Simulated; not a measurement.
Trial structure: Al2(mu-Cl)2H4 (intended: bonds 4 Al–Cl, 4 Al–H), positions of Al1 and Cl3 exchanged; pre-relaxed with PBE/def2-TZVP. The geometry shown is the pre-relaxed one.

```xyz
8

Al     1.2654     0.3542     0.9241
Al    -1.1574     0.2869     0.3448
Cl     2.5758     0.4048    -0.7624
H      1.8879     0.4094     2.3817
H     -0.5275     0.2268    -1.8017
Cl    -0.0907    -1.7286     0.7480
H     -2.7218     0.0978     0.0898
H     -1.2317    -0.0513    -1.9242
```
Charge 0, spin multiplicity 1.

Question: Where does a relaxation with frozen-core MP2/def2-TZVP, restricted take it?

Answer: After 11 energy evaluations the energy has fallen by 0.50 kcal/mol and it ends as a complex of Al2Cl2H2 + H2 (closest contact Al2···H5 2.4 Å); an H2 unit (H5–H8 0.75 Å) sits side-on at Al2. The end point (C1): minimum of the loosely bound pieces.

Final geometry:
```xyz
8

Al     1.2647     0.3723     0.9563
Al    -1.1558     0.2722     0.4046
Cl     2.5515     0.4313    -0.7315
H      1.8955     0.3901     2.3916
H     -0.5242     0.1612    -1.9129
Cl    -0.0902    -1.7206     0.7359
H     -2.7023     0.1331     0.1512
H     -1.2393    -0.0395    -1.9951
```

Another start of this set ends 38.5 kcal/mol lower at this level (the intended structure, bonds 4 Al–Cl, 4 Al–H; D2h). Distances between the pieces and their soft modes are only loosely converged. Bonds are judged by distance (1.2 times the sum of covalent radii, 1.32 for bridging hydrogen, 1.5 where pieces are held stiffly; atoms across a flat four-ring of two O, N, S or halogen bridges, and doubly bridged s-block atoms, are not joined).
